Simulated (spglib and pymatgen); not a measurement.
# NaTmS₂ structure problem

A powder of NaTmS$_{2}$ is trigonal.

Simulated powder pattern, Ag Kα, λ = 0.560885 Å (kinematic, ideal powder, no thermal factors, no anomalous dispersion; the 18 strongest lines at most, above 1 %, up to 2θ = 30°):

```tsv
2θ (°)	I/Imax (%)
4.87	83
9.64	45
9.75	12
10.04	33
11.52	100
12.51	20
14.85	22
16.14	39
16.49	39
17.20	26
19.13	8.2
19.19	14
20.16	21
20.33	11
23.15	14
25.70	19
26.16	19
28.56	14
```

Q: Assign Miller indices and find the cell.

A: Centring R, a = b = 3.911 Å, c = 19.795 Å, α = β = 90.00°, γ = 120.00°. Lines: 4.87° (0003), 9.64° (1 0 -1 1), 9.75° (0006), 10.04° (0 1 -1 2), 11.52° (1 0 -1 4), 12.51° (0 1 -1 5), 14.85° (1 0 -1 7), 16.14° (0 1 -1 8), 16.49° (1 1 -2 0), 17.20° (1 1 -2 3), 19.13° (0 2 -2 1), 19.19° (1 1 -2 6), 20.16° (0 2 -2 4), 20.33° (0 1 -1 11), 23.15° (2 0 -2 8), 25.70° (1 1 -2 12), 26.16° (2 1 -3 4), 28.56° (1 2 -3 8). The structure behind the pattern has space group R-3m, hexagonal axes (No. 166); the lines alone need not fix it.

Structure: Materials Project mp-9076, relaxed with DFT. (spglib and pymatgen; tolerance 0.01 Å.)
